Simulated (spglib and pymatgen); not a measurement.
```cif
data_Ba4Br8
_chemical_formula_sum 'Ba4 Br8'
_space_group_name_H-M_alt 'Pnma'
_space_group_IT_number 62
_space_group_name_Hall '-P 2ac 2n'
_cell_length_a 8.33782
_cell_length_b 5.01366
_cell_length_c 10.04337
_cell_angle_alpha 90.000
_cell_angle_beta 90.000
_cell_angle_gamma 90.000
loop_
_atom_site_label
_atom_site_type_symbol
_atom_site_symmetry_multiplicity
_atom_site_Wyckoff_symbol
_atom_site_fract_x
_atom_site_fract_y
_atom_site_fract_z
_atom_site_occupancy
Ba1 Ba 4 c 0.24777 0.25000 0.88341 1
Br1 Br 4 c 0.02627 0.25000 0.16915 1
Br2 Br 4 c 0.14335 0.25000 0.57131 1
```

Question: Which lines does a powder of this crystal give with Cu Kα radiation (λ = 1.54184 Å)?

Answer: Simulated powder pattern, Cu Kα, λ = 1.54184 Å (kinematic, ideal powder, no thermal factors, no anomalous dispersion; the 30 strongest lines at most, above 1 %, up to 2θ = 90°):

```json
[
 {"2θ (°)": "19.79", "d (Å)": "4.486", "I/Imax (%)": "13", "hkl": "(011)"},
 {"2θ (°)": "20.65", "d (Å)": "4.302", "I/Imax (%)": "20", "hkl": "(102)"},
 {"2θ (°)": "21.31", "d (Å)": "4.169", "I/Imax (%)": "10", "hkl": "(200)"},
 {"2θ (°)": "22.51", "d (Å)": "3.950", "I/Imax (%)": "15", "hkl": "(111)"},
 {"2θ (°)": "27.32", "d (Å)": "3.265", "I/Imax (%)": "51", "hkl": "(112)"},
 {"2θ (°)": "27.81", "d (Å)": "3.208", "I/Imax (%)": "9.4", "hkl": "(202)"},
 {"2θ (°)": "27.83", "d (Å)": "3.206", "I/Imax (%)": "26", "hkl": "(210)"},
 {"2θ (°)": "28.74", "d (Å)": "3.107", "I/Imax (%)": "17", "hkl": "(103)"},
 {"2θ (°)": "29.25", "d (Å)": "3.054", "I/Imax (%)": "100", "hkl": "(211)"},
 {"2θ (°)": "32.15", "d (Å)": "2.784", "I/Imax (%)": "52", "hkl": "(013)"},
 {"2θ (°)": "33.45", "d (Å)": "2.679", "I/Imax (%)": "12", "hkl": "(301)"},
 {"2θ (°)": "33.95", "d (Å)": "2.641", "I/Imax (%)": "28", "hkl": "(113)"},
 {"2θ (°)": "34.36", "d (Å)": "2.610", "I/Imax (%)": "8.1", "hkl": "(203)"},
 {"2θ (°)": "35.76", "d (Å)": "2.511", "I/Imax (%)": "18", "hkl": "(004)"},
 {"2θ (°)": "35.82", "d (Å)": "2.507", "I/Imax (%)": "47", "hkl": "(020)"},
 {"2θ (°)": "36.97", "d (Å)": "2.432", "I/Imax (%)": "36", "hkl": "(302)"},
 {"2θ (°)": "38.09", "d (Å)": "2.363", "I/Imax (%)": "22", "hkl": "(311)"},
 {"2θ (°)": "38.90", "d (Å)": "2.315", "I/Imax (%)": "25", "hkl": "(213)"},
 {"2θ (°)": "46.55", "d (Å)": "1.951", "I/Imax (%)": "8.8", "hkl": "(123)"},
 {"2θ (°)": "49.82", "d (Å)": "1.830", "I/Imax (%)": "7.8", "hkl": "(321)"},
 {"2θ (°)": "51.51", "d (Å)": "1.774", "I/Imax (%)": "13", "hkl": "(024)"},
 {"2θ (°)": "52.39", "d (Å)": "1.746", "I/Imax (%)": "13", "hkl": "(314)"},
 {"2θ (°)": "52.42", "d (Å)": "1.745", "I/Imax (%)": "26", "hkl": "(322)"},
 {"2θ (°)": "53.86", "d (Å)": "1.702", "I/Imax (%)": "8.6", "hkl": "(215)"},
 {"2θ (°)": "59.10", "d (Å)": "1.563", "I/Imax (%)": "19", "hkl": "(511)"},
 {"2θ (°)": "59.72", "d (Å)": "1.548", "I/Imax (%)": "12", "hkl": "(315)"},
 {"2θ (°)": "60.38", "d (Å)": "1.533", "I/Imax (%)": "12", "hkl": "(231)"},
 {"2θ (°)": "62.07", "d (Å)": "1.495", "I/Imax (%)": "8.0", "hkl": "(033)+(324)"},
 {"2θ (°)": "68.31", "d (Å)": "1.373", "I/Imax (%)": "7.6", "hkl": "(126)"},
 {"2θ (°)": "82.23", "d (Å)": "1.172", "I/Imax (%)": "7.7", "hkl": "(531)"}
]
```

Structure: Materials Project mp-27456, relaxed with DFT. Analysis: spglib and pymatgen, 0.01 Å.
